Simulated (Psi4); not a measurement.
The Psi4 input:
```
memory 2 GB

molecule {
1 1
  B    -0.00000000   -0.00000000   -0.83000419
  N     0.00000000    0.00000000    0.39090477
  H     0.00000000    0.00000000    1.41368758
}

set basis def2-qzvp
set freeze_core true

energy('mp2')
print_variables()
```

### Question
What does this run give for the number of basis functions, nuclear repulsion energy?

### Answer

The number of basis functions is 144 and the nuclear repulsion energy is 19.9710 Eh.
